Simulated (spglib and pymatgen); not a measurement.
Simulated powder pattern, Cu Kα1, λ = 1.54056 Å (kinematic, ideal powder, no thermal factors, no anomalous dispersion; the 14 strongest lines at most, above 1 %, up to 2θ = 90°):

```json
[
 {"2θ (°)": "19.71", "I/Imax (%)": "42"},
 {"2θ (°)": "21.86", "I/Imax (%)": "100"},
 {"2θ (°)": "24.69", "I/Imax (%)": "89"},
 {"2θ (°)": "33.86", "I/Imax (%)": "33"},
 {"2θ (°)": "36.49", "I/Imax (%)": "15"},
 {"2θ (°)": "39.48", "I/Imax (%)": "21"},
 {"2θ (°)": "41.82", "I/Imax (%)": "46"},
 {"2θ (°)": "42.94", "I/Imax (%)": "16"},
 {"2θ (°)": "44.56", "I/Imax (%)": "14"},
 {"2θ (°)": "50.63", "I/Imax (%)": "14"},
 {"2θ (°)": "55.29", "I/Imax (%)": "28"},
 {"2θ (°)": "57.59", "I/Imax (%)": "14"},
 {"2θ (°)": "58.91", "I/Imax (%)": "15"},
 {"2θ (°)": "64.01", "I/Imax (%)": "12"}
]
```

Problem. Which structure gives this pattern?
A. NiPtF6, R-3, hexagonal axes (No. 148), a = b = 4.9021 Å, c = 13.6251 Å, α = β = 90.00°, γ = 120.00°
B. Rb2PtF6, P-3m1 (No. 164), a = b = 5.9250 Å, c = 4.7658 Å, α = β = 90.00°, γ = 120.00°
C. LiPtF6, R-3, hexagonal axes (No. 148), a = b = 4.9200 Å, c = 13.4981 Å, α = β = 90.00°, γ = 120.00°
D. LiTaF6, R-3, hexagonal axes (No. 148), a = b = 5.1693 Å, c = 13.5780 Å, α = β = 90.00°, γ = 120.00°

Solution. C, LiPtF6, R-3, hexagonal axes (No. 148), a = b = 4.9200 Å, c = 13.4981 Å, α = β = 90.00°, γ = 120.00°

Other candidates: Rb2PtF6, DFT-relaxed, Materials Project mp-8192; NiPtF6, DFT-relaxed, Materials Project mp-558838; LiTaF6, DFT-relaxed, Materials Project mp-1080679.

Coordinates from mp-1095099 of the Materials Project (computed, not measured). By spglib and pymatgen, symprec 0.01 Å.
